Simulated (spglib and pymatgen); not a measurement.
Simulated powder pattern, Cu Kα, λ = 1.54184 Å (kinematic, ideal powder, no thermal factors, no anomalous dispersion; the 14 strongest lines at most, above 1 %, up to 2θ = 90°):

| 2θ (°) | I/Imax (%) |
|---|---|
| 14.46 | 50 |
| 23.72 | 100 |
| 27.89 | 30 |
| 29.15 | 22 |
| 33.79 | 83 |
| 36.93 | 13 |
| 41.70 | 48 |
| 44.36 | 13 |
| 48.53 | 56 |
| 50.91 | 13 |
| 54.71 | 22 |
| 60.45 | 19 |
| 65.87 | 25 |
| 81.06 | 24 |

Which structure gives this pattern?
A) Cs2NaDyCl6, Fm-3m (No. 225), a = b = c = 10.9147 Å, α = β = γ = 90.00°
B) Rb2NaBiCl6, Fm-3m (No. 225), a = b = c = 10.9520 Å, α = β = γ = 90.00°
C) Rb2NaDyCl6, Fm-3m (No. 225), a = b = c = 10.6108 Å, α = β = γ = 90.00°
D) Rb2NaVCl6, Fm-3m (No. 225), a = b = c = 10.3287 Å, α = β = γ = 90.00°

C, Rb2NaDyCl6, Fm-3m (No. 225), a = b = c = 10.6108 Å, α = β = γ = 90.00°

Other candidates: Rb2NaBiCl6, DFT-relaxed, Materials Project mp-989520; Cs2NaDyCl6, DFT-relaxed, Materials Project mp-1110563; Rb2NaVCl6, DFT-relaxed, Materials Project mp-1206768.

The structure is the DFT-relaxed one (GGA, GGA+U or r2SCAN) of Materials Project entry mp-1114023. (spglib and pymatgen; tolerance 0.01 Å.)
